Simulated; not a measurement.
Starting geometry of a relaxation: [Al(Me)2F]+, start shape: T-shaped, trans C/F.

```xyz
10

Al    -0.9175    -0.0038     0.7519
C      1.0690    -0.0038     0.7519
H      1.4862    -0.9568     1.0847
H      1.4853     0.7604     1.4135
H      1.4606     0.1966    -0.2508
C     -0.9175    -0.0038    -1.2343
H      0.0296     0.3578    -1.6454
H     -1.6950     0.6564    -1.6313
H     -1.0834    -0.9991    -1.6512
F     -0.9175    -0.0038     2.4110
```
Charge +1, spin multiplicity 2.

**Question.** What does the optimisation end at, by PBE0/def2-TZVP, unrestricted as run?

**Answer.** After 34 energy evaluations the energy has fallen by 26.2 kcal/mol and the intended bonds are there, in a shape that is trigonal planar. The end point (Cs): minimum.

Final geometry:
Bond lengths (Å): Al1–C2 2.086, Al1–C6 1.979, Al1–F10 1.614, C2–H3 1.094, C2–H4 1.094, C2–H5 1.085, C6–H7 1.090, C6–H8 1.097, C6–H9 1.090; angles (°): C2–Al1–C6 108.8, C2–Al1–F10 116.8, C6–Al1–F10 134.4, Al1–C2–H3 96.5, Al1–C2–H4 96.6, Al1–C2–H5 110.9, H3–C2–H4 115.9, H3–C2–H5 116.3, H4–C2–H5 116.3, Al1–C6–H7 108.8, Al1–C6–H8 100.5, Al1–C6–H9 108.8, H7–C6–H8 112.9, H7–C6–H9 112.3, H8–C6–H9 112.9.

At the end point <S²> = 0.76. Bonds are judged by distance (1.2 times the sum of covalent radii, 1.32 for bridging hydrogen, 1.5 where pieces are held stiffly; atoms across a flat four-ring of two O, N, S or halogen bridges, and doubly bridged s-block atoms, are not joined).
